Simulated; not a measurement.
# N on Cu(111): change of the work function, part 2 of 3

Wanted: Δφ(θ) for N/Cu(111), starting from the fcc site.

Plane-wave DFT, PBE, built-in PAW.

So far, work function, upper face (eV): step 2 (the clean slab) 4.79.

## Step 3: The covered slab, k-mesh 6×6×1, coverage 0.25 ML

System of this step: Cu16N (N/Cu(111)). The cell holds 17 atoms: 16 Cu and 1 N. Its edges and angles: a = 5.105 Å, b = 5.105 Å, c = 25.736 Å, α = 90.0°, β = 90.0°, γ = 60.0°. Vacuum lies along c.

The clean slab as it ended is repeated in the plane and the adsorbate is set on one face; the cell's size fixes the coverage, and the k-mesh shrinks with it to keep the sampling density about even. Adsorbate and upper layers relax, since the dipole depends on the height.

File input.yaml:

```yaml
crystal:
  lattice:
    - [5.1053109602, 1.0e-10, 0.0]
    - [2.5526554801, 4.4213289858, 0.0]
    - [0.0, 0.0, 25.7358912478]
  atoms:
    - { symbol: Cu, position: [0.0, 0.0, 0.3497061716] }
    - { symbol: Cu, position: [0.1666666667, 0.1666666667, 0.4306916891] }
    - { symbol: Cu, position: [0.3333333333, 0.3333333333, 0.5116772066] }
    - { symbol: Cu, position: [0.0, 0.0, 0.5926627242] }
    - { symbol: Cu, position: [0.0, 0.5, 0.3497061716] }
    - { symbol: Cu, position: [0.1666666667, 0.6666666667, 0.4306916891] }
    - { symbol: Cu, position: [0.3333333333, 0.8333333333, 0.5116772066] }
    - { symbol: Cu, position: [0.0, 0.5, 0.5926627242] }
    - { symbol: Cu, position: [0.5, 0.0, 0.3497061716] }
    - { symbol: Cu, position: [0.6666666667, 0.1666666667, 0.4306916891] }
    - { symbol: Cu, position: [0.8333333333, 0.3333333333, 0.5116772066] }
    - { symbol: Cu, position: [0.5, 0.0, 0.5926627242] }
    - { symbol: Cu, position: [0.5, 0.5, 0.3497061716] }
    - { symbol: Cu, position: [0.6666666667, 0.6666666667, 0.4306916891] }
    - { symbol: Cu, position: [0.8333333333, 0.8333333333, 0.5116772066] }
    - { symbol: Cu, position: [0.5, 0.5, 0.5926627242] }
    - { symbol: "N", position: [0.1666666667, 0.1666666667, 0.6502938284] }
kpoints:
  mp_grid: { grid: [6, 6, 1] }
hamiltonian:
  xc: pbe
scf:
  occupations: { method: fermi_dirac, width: 0.1 }
  convergence: { dr2_threshold: 1.0e-08 }
efield:
  axis: 3
  dipole_correction: true
  ramp_position: 0.97
  ramp_width: 0.06
relax:
  f_tol: 0.02
  max_steps: 60
  constraints: [{ sites: [0, 1, 4, 5, 8, 9, 12, 13] }]
output:
  dos: { projected: true, e_range: [-8, 4] }
  write_potential: true
  write_density: true
  volumetric_format: npy
  elf: true
```

Started as:

```console
dft run input.yaml --threads 4 --pin off --max-ram 6144MiB --backend cpu --events-out ev --progress --plain --runs-dir out
```

Numbers of over 12 decimals in the logs are rounded to 6 here.

The log of the run:

```text
[...]
Crystal: 17 atoms, lattice volume = 580.917 Å³
Basis set: ecut = 420 eV, 11409 PW (Γ), exchange–correlation on 72×72×360 points (8 copies of the dense FFT grid, shifted against one another)
Bands: 186, of which v1, the nominal top of the filled ones, is band 155 counted from 1 (154 counted from 0)
Symmetry: 6 space group operations
[...]
k-points: 7 of 36 (time reversal used)
[...]
SCF iter   1: F=—  HF=-106380.776767 eV  |F-HF|=—  |Δ(HF+E_count)|=         —  Δρ=5.02e-3  dr2=1.12e0  ethr=1.77e-3  p=-0.218 e·Å  D=-6.79e-2 V/Å  ΔV_dip=1.75 eV  dr2_dipole=4.56e-1  V_vac-E_F(+/−)=6.42/4.67 eV  ⟨swp⟩=7.6  Hψ=5517  notcnv=0  defer=93
[...]
SCF iter  12: F=-106380.784091 eV  HF=-106380.784091 eV  |F-HF|=1.56e-7  |Δ(HF+E_count)|=   6.14e-7  Δρ=9.87e-7  dr2=5.65e-9  ethr=3.24e-12  p=-0.212 e·Å  D=-6.60e-2 V/Å  ΔV_dip=1.70 eV  dr2_dipole=6.27e-12  V_vac-E_F(+/−)=6.55/4.85 eV  ⟨swp⟩=17.6  Hψ=11879  notcnv=0
SCF 1 converged in 12 iterations: F = -106380.784091 eV  dr2 = 5.65e-9
[...]
relax step   1: F+E_penalty+E_count = -106380.78409107 eV  Δ(F+E_penalty+E_count) = +0.000e0 eV  max|allowed force component| = 3.716e0 eV/Å  Δτ_max = 0.0000 Å  (12 SCF iters, accepted)
[...]
iter 1 solved again at ethr=1.51e-4 eV; its pass at ethr=3.10e-3 eV (dr2=4.68e-1 eV) is discarded
[...]
SCF iter  13: F=-106381.321002 eV  HF=-106381.321002 eV  |F-HF|=9.11e-8  |Δ(HF+E_count)|=   9.35e-8  Δρ=5.22e-7  dr2=1.34e-9  ethr=3.24e-12  p=-0.179 e·Å  D=-5.57e-2 V/Å  ΔV_dip=1.43 eV  dr2_dipole=1.59e-10  V_vac-E_F(+/−)=6.29/4.85 eV  ⟨swp⟩=15.1  Hψ=9857  notcnv=0
SCF 2 converged in 13 iterations: F = -106381.321002 eV  dr2 = 1.34e-9
relax step   2: F+E_penalty+E_count = -106381.32100180 eV  Δ(F+E_penalty+E_count) = -5.369e-1 eV  max|allowed force component| = 2.701e0 eV/Å  Δτ_max = 0.1678 Å  (13 SCF iters, accepted)
SCF iter   1: F=—  HF=-106381.811634 eV  |F-HF|=—  |Δ(HF+E_count)|=         —  Δρ=1.08e-2  dr2=5.99e-1  ethr=2.51e-3  p=-0.179 e·Å  D=-5.57e-2 V/Å  ΔV_dip=1.43 eV  dr2_dipole=2.46e-3  V_vac-E_F(+/−)=6.28/4.85 eV  ⟨swp⟩=4.3  Hψ=2683  notcnv=0  defer=127
[...]
SCF iter  13: F=-106381.690356 eV  HF=-106381.690356 eV  |F-HF|=7.01e-8  |Δ(HF+E_count)|=   2.00e-7  Δρ=1.45e-6  dr2=9.02e-9  ethr=3.24e-12  p=-0.126 e·Å  D=-3.93e-2 V/Å  ΔV_dip=1.01 eV  dr2_dipole=3.99e-11  V_vac-E_F(+/−)=5.87/4.85 eV  ⟨swp⟩=15.3  Hψ=10214  notcnv=0
SCF 3 converged in 13 iterations: F = -106381.690356 eV  dr2 = 9.02e-9
relax step   3: F+E_penalty+E_count = -106381.69035569 eV  Δ(F+E_penalty+E_count) = -3.694e-1 eV  max|allowed force component| = 3.990e-1 eV/Å  Δτ_max = 0.1949 Å  (13 SCF iters, accepted)
[...]
relax step   4: F+E_penalty+E_count = -106381.71327256 eV  Δ(F+E_penalty+E_count) = -2.292e-2 eV  max|allowed force component| = 1.542e-1 eV/Å  Δτ_max = 0.0300 Å  (10 SCF iters, accepted)
[...]
relax step   5: F+E_penalty+E_count = -106381.71885246 eV  Δ(F+E_penalty+E_count) = -5.580e-3 eV  max|allowed force component| = 2.122e-2 eV/Å  Δτ_max = 0.0251 Å  (10 SCF iters, accepted)
SCF iter   1: F=—  HF=-106381.719304 eV  |F-HF|=—  |Δ(HF+E_count)|=         —  Δρ=2.76e-4  dr2=2.61e-4  ethr=1.32e-6  p=-0.122 e·Å  D=-3.80e-2 V/Å  ΔV_dip=0.98 eV  dr2_dipole=6.15e-6  V_vac-E_F(+/−)=5.83/4.85 eV  ⟨swp⟩=3.0  Hψ=2284  notcnv=0  defer=106
[...]
SCF iter   9: F=-106381.718962 eV  HF=-106381.718962 eV  |F-HF|=8.81e-8  |Δ(HF+E_count)|=   9.79e-8  Δρ=7.42e-7  dr2=2.49e-9  ethr=3.24e-12  p=-0.123 e·Å  D=-3.83e-2 V/Å  ΔV_dip=0.99 eV  dr2_dipole=2.59e-11  V_vac-E_F(+/−)=5.84/4.85 eV  ⟨swp⟩=12.4  Hψ=9552  notcnv=0
SCF 6 converged in 9 iterations: F = -106381.718962 eV  dr2 = 2.49e-9
relax step   6: F+E_penalty+E_count = -106381.71896180 eV  Δ(F+E_penalty+E_count) = -1.093e-4 eV  max|allowed force component| = 2.339e-3 eV/Å  Δτ_max = 0.0068 Å  (9 SCF iters, accepted)
NSCF: frozen V_eff on 7 k-points
[...]
WARN: The output density's exchange-correlation potential varies sharply where the density is thin. Do not read a vacuum level from v_tot or v_xc, or from such a field of the output density. On a cell that repeats whose density bears no net charge and no dipole along the vacuum's axis use v_es (v_loc + v_h of the components); under efield.dipole_correction with no amplitude use v_es + v_field, which holds any externa [...]
SCF converged after 9 iterations
Free energy (F): -106381.718962 eV
[...]
Internal energy: -106381.460886 eV  (E = F + TS)
E sigma→0 (E₀):  -106381.589924 eV
Entropy (-TS):   -0.258076 eV (-15.181 meV/atom)
Fermi energy:    2.032911 eV
Dipole field:    D = -0.038329 V/Å  (p = -0.123049 e·Å, saw-weighted, corrected)
Work function:   Φ+ = 5.8386 eV   Φ− = 4.8522 eV
[...]
--- Forces (eV/Å), atoms counted from 1 ---
  atom   1  Cu    -0.00116100    -0.00067030    -0.01257802
  atom   2  Cu    -0.00000000    -0.00000000    -0.03542554
  atom   3  Cu    -0.00083197    -0.00048034    -0.00125983
  atom   4  Cu    -0.00013902    -0.00008026     0.00023318
  atom   5  Cu    -0.00000000     0.00134061    -0.01257802
  atom   6  Cu    -0.05639486     0.03255959     0.03618606
  atom   7  Cu    -0.00000000     0.00096067    -0.00125983
  atom   8  Cu    -0.00000000     0.00016052     0.00023318
  atom   9  Cu     0.00116100    -0.00067030    -0.01257802
  atom  10  Cu     0.00000000    -0.06511918     0.03618606
  atom  11  Cu     0.00083197    -0.00048034    -0.00125983
  atom  12  Cu     0.00013902    -0.00008026     0.00023318
  atom  13  Cu    -0.00000000    -0.00000000    -0.03574543
  atom  14  Cu     0.05639486     0.03255959     0.03618606
  atom  15  Cu     0.00000000     0.00000000     0.00221658
  atom  16  Cu    -0.00000000     0.00000000     0.00233853
  atom  17  N      0.00000000     0.00000000    -0.00110216
  max |Σ_I F_I| component: 2.61e-5 eV/Å
--- Band table (eV; the first three rows and the last of 7) ---
  k-point 0: bands = [... 151 lower, 1.2251, 2.0598, 2.0598, 2.1081, 2.7567, 2.8964, 2.8964, 3.0187, ... 27 higher]
  k-point 1: bands = [... 151 lower, 1.2743, 1.6226, 1.9393, 2.0062, 2.1021, 2.7606, 2.8159, 3.1755, ... 27 higher]
  k-point 2: bands = [... 151 lower, 1.2821, 1.6036, 1.9929, 1.9994, 2.2393, 2.7257, 2.8498, 3.2603, ... 27 higher]
  k-point 6: bands = [... 151 lower, 0.9104, 1.0541, 1.4602, 1.9016, 2.4671, 3.1102, 3.9901, 4.0806, ... 27 higher]
--- Relaxed structure (6 steps of the walk, 6 accepted, 0 SCFs on fresh bases) ---
  F+E_penalty+E_count = -106381.71896180 eV   max|allowed force component| = 2.339e-3 eV/Å
  atoms:
    - { symbol: Cu, position: [-1.7959490104491818e-17, -1.7959490104491818e-17, 0.3497061716] }
    - { symbol: Cu, position: [0.166667, 0.166667, 0.4306916891] }
    - { symbol: Cu, position: [0.333065, 0.333065, 0.511383] }
    - { symbol: Cu, position: [-0.00517067, -0.00517067, 0.594939] }
    - { symbol: Cu, position: [0.0, 0.5, 0.3497061716] }
    - { symbol: Cu, position: [0.166667, 0.666667, 0.4306916891] }
    - { symbol: Cu, position: [0.333065, 0.833871, 0.511383] }
    - { symbol: Cu, position: [-0.00517067, 0.510341, 0.594939] }
    - { symbol: Cu, position: [0.500000, -1.7959490104087922e-17, 0.3497061716] }
    - { symbol: Cu, position: [0.666667, 0.166667, 0.4306916891] }
    - { symbol: Cu, position: [0.833871, 0.333065, 0.511383] }
    - { symbol: Cu, position: [0.510341, -0.00517067, 0.594939] }
    - { symbol: Cu, position: [0.500000, 0.500000, 0.3497061716] }
    - { symbol: Cu, position: [0.666667, 0.666667, 0.4306916891] }
    - { symbol: Cu, position: [0.833333, 0.833333, 0.513144] }
    - { symbol: Cu, position: [0.500000, 0.500000, 0.591019] }
    - { symbol: N, position: [0.166667, 0.166667, 0.634507] }
```

Run time: 51 s. Hardware: 4 threads of AMD EPYC 9R45, shared host; peak memory 2.8 GiB; 3.3 min of CPU time.

This run has no spin polarisation although its electron count is odd.

Relaxation path:

```
step  energy less that of the first step (eV)  largest force component (eV/Å)
   1                                   0.0000                          3.7156
   2                                  -0.5369                          2.7009
   3                                  -0.9063                          0.3990
   4                                  -0.9292                          0.1542
   5                                  -0.9348                          0.0212
   6                                  -0.9349                          0.0023
```

Forces are held to the 6 operations that the run works with; a distortion that breaks them can't arise in this run.

The atoms that moved most (Å):

```
atom      dx      dy      dz  length
 N17   0.000   0.000  -0.406   0.406
 Cu4  -0.040  -0.023   0.059   0.074
Cu12   0.040  -0.023   0.059   0.074
 Cu8   0.000   0.046   0.059   0.074
Cu16   0.000   0.000  -0.042   0.042
Cu15   0.000   0.000   0.038   0.038
 Cu3  -0.002  -0.001  -0.008   0.008
 Cu7   0.000   0.002  -0.008   0.008
```

Final coordinates:

```
Cu N
1.0
     5.10531    0.00000    0.00000
     2.55266    4.42133    0.00000
     0.00000    0.00000   25.73589
Cu N
16 1
Cartesian
  0.0000 0.0000 9.0000
  1.2763 0.7369 11.0842
  2.5506 1.4726 13.1609
  -0.0396 -0.0229 15.3113
  1.2763 2.2107 9.0000
  2.5527 2.9476 11.0842
  3.8290 3.6868 13.1609
  1.2763 2.2564 15.3113
  2.5527 0.0000 9.0000
  3.8290 0.7369 11.0842
  5.1074 1.4726 13.1609
  2.5923 -0.0229 15.3113
  3.8290 2.2107 9.0000
  5.1053 2.9476 11.0842
  6.3816 3.6844 13.2062
  3.8290 2.2107 15.2104
  1.2763 0.7369 16.3296
```

This step gave:

| Item | Value |
| --- | --- |
| energy at zero smearing | -106381.5899 eV |
| work function, upper face | 5.839 eV |
| work function, lower face | 4.852 eV |
| dipole along the normal | -0.1230 e·Å |
| step between the vacuum levels | 0.9864 eV |

Running mean over 2.084 Å of the planar mean; the ramp of the sawtooth is left out. Electron's electrostatic potential energy less the Fermi level against z:

```
z (Å)  electron's electrostatic potential energy less the Fermi level (eV)
  3.5                                                                 4.85
  4.0                                                                 4.85
  4.5                                                                 4.85
  5.0                                                                 4.85
  5.5                                                                 4.84
  6.0                                                                 4.80
  6.5                                                                 4.66
  7.0                                                                 4.17
  7.5                                                                 2.06
  8.0                                                                -2.69
  8.5                                                                -7.03
  9.0                                                                -8.49
  9.5                                                                -8.69
 10.0                                                                -8.75
 10.5                                                                -8.80
 11.0                                                                -8.83
 11.5                                                                -8.80
 12.0                                                                -8.76
 12.5                                                                -8.76
 13.0                                                                -8.79
 13.5                                                                -8.74
 14.0                                                                -8.58
 14.5                                                                -8.63
 15.0                                                                -9.05
 15.5                                                                -9.30
 16.0                                                                -6.83
 16.5                                                                -1.58
 17.0                                                                 2.69
 17.5                                                                 4.73
 18.0                                                                 5.61
 18.5                                                                 5.79
 19.0                                                                 5.83
 19.5                                                                 5.84
 20.0                                                                 5.84
 20.5                                                                 5.84
 21.0                                                                 5.84
 21.5                                                                 5.84
 22.0                                                                 5.84
 22.5                                                                 5.84
```

The density of states has structure finer than the step of the table below, so its rows give means over 0.25 eV, whole bins alone (the curve runs from -8 to 1.98 eV). Peaks (eV: height): -2.830: 95.2, -2.740: 100, -1.980: 81.7, -1.770: 81.8, -1.710: 82.7, -1.650: 104, -1.590: 103.

The density of states by energy, zero at the Fermi level; means over each step:

energy (eV), density of states (states/eV a cell) and a bar:
```
    -7.75          1 
    -7.50          2 
    -7.25          2 #
    -7.00          2 
    -6.75          3 #
    -6.50          3 #
    -6.25          3 #
    -6.00          2 
    -5.75          6 ##
    -5.50          6 ##
    -5.25          9 ####
    -5.00         15 ######
    -4.75         17 #######
    -4.50         20 ########
    -4.25         28 ############
    -4.00         37 ################
    -3.75         34 ##############
    -3.50         38 ################
    -3.25         47 ####################
    -3.00         54 #######################
    -2.75         67 #############################
    -2.50         49 #####################
    -2.25         59 #########################
    -2.00         62 ##########################
    -1.75         70 ##############################
    -1.50         46 ####################
    -1.25         10 ####
    -1.00         12 #####
    -0.75          7 ###
    -0.50          6 ##
    -0.25          4 #
     0.00         10 ####
     0.25          4 #
     0.50          3 #
     0.75          5 ##
     1.00          8 ###
     1.25          4 #
     1.50          6 ##
     1.75          5 ##
```

Projected DOS per atom over height of the atomic layer and energy from the Fermi level. Layers: Cu4 Cu4 Cu4 Cu4 N from below.

Ten even steps from '0' (0.01 states/eV) to '9' (4.91 states/eV), each cell a mean:
```
00000
00000
00001
00001
00001
00001
10012
54320
97860
75660
97660
45660
34450
24431
12222
01113
00011
00000
00000
00000
00000
00000
```
Columns: height of the atomic layer (Å) from 9 to 16.3 (not evenly spaced); rows upwards: energy from the Fermi level (eV) from -7.96 to 1.95.

Valence density in the ca plane at fractional y = 0.167, with atoms of Cu and N within 0.2 Å of it. It is the smooth field of the valence electrons, not physical close to the nuclei.

Ten steps, logarithmic in the rise over the least value, from '0' (0 e/Å³) to '9' (48 e/Å³), each cell a mean:
```
00232100010001221001221100000000000000000000
00122100111001221001221000000000000000000000
00111001342101111001110000000000000000000000
00000013786200000000000000000000000000000000
00000014897210000000000000000000000000000000
00010013675200000000110000000000000000000000
00111101232101111001111000000000000000000000
00232100010001221001221000000000000000000000
00122100111001221001221100000000000000000000
00111001342101111000112221000000000000000000
00000013786210000000113432000000000000000000
00000014897210000000013443100000000000000000
00010013675200000000113332000000000000000000
00111101232101111001112211000000000000000000
```
Columns run along c (16.0 Å, from fractional 0.30 to 0.93 of the cell), rows up along a (5.1 Å). Atoms in or near the plane, at fractional coordinates: Cu at (0.43, 0.17), Cu at (0.43, 0.67), N at (0.63, 0.17).

Electrostatic potential energy in the ca plane at fractional y = 0.167, with atoms of Cu and N within 0.2 Å of it. With pseudopotentials it is smooth inside the atoms' cores, unlike the true potential.

Values in eV, 8 rows by 16 columns, each cell a mean:
```
 -1 -15   2   0   1 -17   0 -14   0   7   8   8   8   8   8   7
  3  -3  -4 -25  -1  -4   2  -3   3   7   8   8   8   8   8   7
  5   3 -13 -43  -5   3   4   3   5   7   7   8   8   8   8   7
  3  -3  -4 -26  -1  -3   3  -4   3   7   8   8   8   8   8   7
 -1 -15   2   0   1 -17   0 -14   0   7   8   8   8   8   8   7
  3  -3  -4 -25  -1  -5   2  -2 -13   4   8   8   8   8   8   7
  5   3 -13 -43  -5   3   4   1 -39  -6   8   8   8   8   8   7
  3  -3  -4 -26  -1  -3   3  -2 -14   4   8   8   8   8   8   7
```
Columns run along c (16.0 Å, from fractional 0.30 to 0.93 of the cell; values clipped at the 3rd and 97th percentile), rows up along a (5.1 Å). Atoms in or near the plane, at fractional coordinates: Cu at (0.43, 0.17), Cu at (0.43, 0.67), N at (0.63, 0.17).

ELF in the ca plane at fractional y = 0.167, with atoms of Cu and N within 0.2 Å of it. It is the smooth field of the valence electrons, not physical close to the nuclei.

Values, 8 rows by 16 columns, each cell a mean:
```
0.17 0.18 0.21 0.20 0.21 0.19 0.18 0.18 0.24 0.24 0.04 0.00 0.00 0.00 0.00 0.00
0.21 0.19 0.20 0.25 0.20 0.19 0.21 0.19 0.17 0.06 0.01 0.00 0.00 0.00 0.00 0.00
0.27 0.28 0.22 0.62 0.22 0.25 0.23 0.26 0.22 0.05 0.00 0.00 0.00 0.00 0.00 0.00
0.21 0.20 0.20 0.26 0.20 0.18 0.21 0.20 0.18 0.06 0.01 0.00 0.00 0.00 0.00 0.00
0.17 0.18 0.21 0.20 0.21 0.19 0.18 0.18 0.23 0.23 0.04 0.00 0.00 0.00 0.00 0.00
0.20 0.19 0.20 0.25 0.21 0.19 0.19 0.21 0.66 0.66 0.14 0.01 0.00 0.00 0.00 0.00
0.27 0.29 0.22 0.62 0.23 0.26 0.19 0.35 0.48 0.79 0.22 0.01 0.00 0.00 0.00 0.00
0.21 0.20 0.20 0.26 0.21 0.18 0.19 0.22 0.67 0.68 0.15 0.01 0.00 0.00 0.00 0.00
```
Columns run along c (16.0 Å, from fractional 0.30 to 0.93 of the cell), rows up along a (5.1 Å). Atoms in or near the plane, at fractional coordinates: Cu at (0.43, 0.17), Cu at (0.43, 0.67), N at (0.63, 0.17).

The relaxation took 6 steps and lowered the energy by 0.93 eV; the largest force on the free atoms ends at 0.0023 eV/Å.

By hand: a sheet of dipoles makes a step −p/(ε₀A) in the electron's potential. With e/ε₀ = 180.95 V·Å, p = -0.1230 e·Å and A = 22.57 Å², that is −180.95 × (-0.1230) / 22.57 = +0.986 eV, and the two vacuum levels of the run differ by +0.986 eV.

The covered face has 5.84 eV, +1.05 eV against the clean one; the bare back face has moved by +0.07 eV, a measure of how thin the slab is.

(Part 2 of 3 ends here.)

[Logs are printed without paths, hosts, clocks, repeated set-up lines and the standing remarks that a program may print on its own settings, such as how far it seeks lower states.]

[Hosts, paths, dates, database ids (printed as entryN), source tags and the programs' standing remarks are cut or masked in the printed files.]

[Maps of the electrostatic potential energy from the program leave out the sawtooth potential of an applied field or a dipole correction, so their vacuum need not be flat; planar profiles and work functions include it.]
